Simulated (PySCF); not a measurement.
Gas-phase reaction: HCHO (formaldehyde) + C6H5 (phenyl) = 6 CH + HCO

Computed with PySCF and rigid-rotor harmonic-oscillator thermochemistry at 1 bar. The comparison is the NASA 1993 polynomial table, which mixes measured and estimated data. † marks an energy on the PBE0/def2-TZVP geometry and frequencies. Open shells (unrestricted): C6H5 (phenyl) (multiplicity 2), CH (multiplicity 2), HCO (multiplicity 2); the rest are closed-shell singlets. Spin-orbit splitting is ignored; it lowers the true energy and changes the entropy of CH. The table's entry may be an old estimate for C6H5 (phenyl), CH, HCO (not checked at source). Warning, spin contamination: CH (BLYP/def2-TZVP†, PBE/def2-TZVP†).

PBE/def2-TZVP† gives ΔH°(298 K) = 3549.7 kJ.

Q: What does BLYP/def2-TZVP† give, and where does the table lie?

A: BLYP/def2-TZVP†: 3305.5 kJ. Table: 3397.4 kJ.
